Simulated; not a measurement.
# Converging the k-point mesh: BaTe (Fm-3m, 2 atoms in the cell)

```
CELL_PARAMETERS angstrom
      0.00000     3.48250     3.48250
      3.48250     0.00000     3.48250
      3.48250     3.48250     0.00000
ATOMIC_POSITIONS crystal
  Ba 0.00000 0.00000 0.00000
  Te 0.50000 0.50000 0.50000
```

Method: PBE (plane waves, PAW).

Base settings: basis.ecutwfc = 420 eV; kpoints.mp_grid.grid = 6 6 6; hamiltonian.xc = pbe; hamiltonian.pseudopotentials = {kind: paw} (the program's default PAW files); scf.occupations.method = fermi_dirac; scf.occupations.width = 0.05 eV.

The second cell is the first with its lattice scaled by 0.98.

Only quantities that move along the ladder and can be compared are tabulated.

The count of work is k-points × plane waves × bands × iterations; it is no time. 

The starting cell has typed, rounded lattice constants, without a prior relaxation at this level. Its lattice was rescaled by up to half a per cent. Spin-orbit coupling is off. The program's pressure includes its estimate of the finite-basis (Pulay) stress.

| kpoints.mp_grid.grid | free energy less the last step's (meV/atom) | energy of the compressed cell less the first (meV/atom) | pressure (GPa) | gap on the mesh (eV) | count of work / last |
|---|---|---|---|---|---|
| 2 2 2 | 215.72 | 64.65 | 2.87 | 1.440 | 0.015 |
| 3 3 3 | 23.87 | 42.38 | 1.58 | 1.803 | 0.021 |
| 4 4 4 | 4.50 | 39.14 | 1.39 | 1.565 | 0.041 |
| 5 5 5 | 0.98 | 38.36 | 1.35 | 1.663 | 0.051 |
| 6 6 6 | 0.24 | 38.16 | 1.34 | 1.571 | 0.082 |
| 7 7 7 | 0.06 | 38.10 | 1.34 | 1.619 | 0.10 |
| 8 8 8 | 0.02 | 38.08 | 1.34 | 1.571 | 0.15 |
| 9 9 9 | 0.01 | 38.07 | 1.34 | 1.600 | 0.18 |
| 10 10 10 | 0.00 | 38.07 | 1.34 | 1.571 | 0.24 |
| 11 11 11 | 0.00 | 38.07 | 1.34 | 1.591 | 0.29 |
| 12 12 12 | 0.00 | 38.07 | 1.34 | 1.571 | 0.37 |
| 13 13 13 | 0.00 | 38.07 | 1.34 | 1.585 | 0.43 |
| 14 14 14 | 0.00 | 38.07 | 1.34 | 1.571 | 0.53 |
| 16 16 16 | 0.00 | 38.07 | 1.34 | 1.571 | 0.74 |
| 18 18 18 | 0.00 | 38.07 | 1.34 | 1.571 | 1.0 |

Coarsest kpoints.mp_grid.grid that holds the free energy within 0.5 meV/atom of the last step, with all finer ones: 6 6 6, at 0.082 of the last step's count of work; the step before is off by 0.98 meV/atom.

Coarsest kpoints.mp_grid.grid that holds the pressure within 0.1 GPa of the last step, with all finer ones: 4 4 4, at 0.041 of the last step's count of work; the step before is off by 0.24 GPa.

Coarsest kpoints.mp_grid.grid that holds the energy of the compressed cell less the first within 0.5 meV/atom of the last step, with all finer ones: 5 5 5, at 0.051 of the last step's count of work; the step before is off by 1.1 meV/atom.

The gap on the mesh jumps up and down from mesh to mesh; it is no smooth measure of convergence.

Keys are those of the program.
